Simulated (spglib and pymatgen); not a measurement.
Space group Cmcm (No. 63); a = 9.0464 Å, b = 10.2316 Å, c = 9.1114 Å, α = β = γ = 90.00°

```json
[
 {"atom": "Sm", "site": "4c", "symmetry": "m2m", "x": "0.0000", "y": "0.1250", "z": "0.7500"},
 {"atom": "Al", "site": "8f", "symmetry": "m..", "x": "0.0000", "y": "0.6231", "z": "0.0502"},
 {"atom": "Al", "site": "8e", "symmetry": "2..", "x": "0.2280", "y": "0.0000", "z": "0.0000"},
 {"atom": "Al", "site": "8f", "symmetry": "m..", "x": "0.0000", "y": "0.1598", "z": "0.1011"},
 {"atom": "Al", "site": "8g", "symmetry": "..m", "x": "0.2746", "y": "0.1352", "z": "0.2500"},
 {"atom": "Al", "site": "8g", "symmetry": "..m", "x": "0.1493", "y": "0.3690", "z": "0.2500"},
 {"atom": "Ru", "site": "8d", "symmetry": "-1", "x": "0.2500", "y": "0.2500", "z": "0.0000"}
]
```

Task: Do the factor-group analysis of the Γ-point phonons.

Result: Point group mmm, 26 atoms in the primitive cell, 78 modes. Γ = 10Ag + 9B1g + 6B2g + 8B3g + 8Au + 12B1u + 14B2u + 11B3u. Acoustic: B1u + B2u + B3u. IR active: 11B1u + 13B2u + 10B3u. Raman active: 10Ag + 9B1g + 6B2g + 8B3g. Silent: 8Au. (Labels as in phonopy's character tables, standard setting.)

The structure is the DFT-relaxed one (GGA, GGA+U or r2SCAN) of Materials Project entry mp-1208900. Analysis: spglib and pymatgen, 0.01 Å.
